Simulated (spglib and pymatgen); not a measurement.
TiNiO₃ in R-3

Space group R-3, hexagonal axes (No. 148); a = b = 5.029 Å, c = 13.726 Å, α = β = 90.00°, γ = 120.00°

```tsv
atom	site	symmetry	x	y	z
Ti	6c	3.	0.0000	0.0000	0.1438
Ni	6c	3.	0.0000	0.0000	0.3495
O	18f	1	0.3138	0.0132	0.2474
```

### Question
List all atoms of the conventional cell.

### Answer
30 atoms, in fractional coordinates:

| atom | x | y | z |
|---|---|---|---|
| Ti | 0.0000 | 0.0000 | 0.1438 |
| Ti | 0.0000 | 0.0000 | 0.8562 |
| Ti | 0.3333 | 0.6667 | 0.5229 |
| Ti | 0.3333 | 0.6667 | 0.8105 |
| Ti | 0.6667 | 0.3333 | 0.1895 |
| Ti | 0.6667 | 0.3333 | 0.4771 |
| Ni | 0.0000 | 0.0000 | 0.3495 |
| Ni | 0.0000 | 0.0000 | 0.6505 |
| Ni | 0.3333 | 0.6667 | 0.0162 |
| Ni | 0.3333 | 0.6667 | 0.3172 |
| Ni | 0.6667 | 0.3333 | 0.6828 |
| Ni | 0.6667 | 0.3333 | 0.9838 |
| O | 0.0132 | 0.6994 | 0.7526 |
| O | 0.0195 | 0.6535 | 0.4193 |
| O | 0.0327 | 0.3529 | 0.9141 |
| O | 0.3006 | 0.3138 | 0.7526 |
| O | 0.3138 | 0.0132 | 0.2474 |
| O | 0.3201 | 0.9673 | 0.9141 |
| O | 0.3465 | 0.3661 | 0.4193 |
| O | 0.3529 | 0.3201 | 0.0859 |
| O | 0.3661 | 0.0195 | 0.5807 |
| O | 0.6339 | 0.9805 | 0.4193 |
| O | 0.6471 | 0.6799 | 0.9141 |
| O | 0.6535 | 0.6339 | 0.5807 |
| O | 0.6799 | 0.0327 | 0.0859 |
| O | 0.6862 | 0.9868 | 0.7526 |
| O | 0.6994 | 0.6862 | 0.2474 |
| O | 0.9673 | 0.6471 | 0.0859 |
| O | 0.9805 | 0.3465 | 0.5807 |
| O | 0.9868 | 0.3006 | 0.2474 |

Structure: Materials Project mp-18732, relaxed with DFT. Analysis: spglib and pymatgen, 0.01 Å.
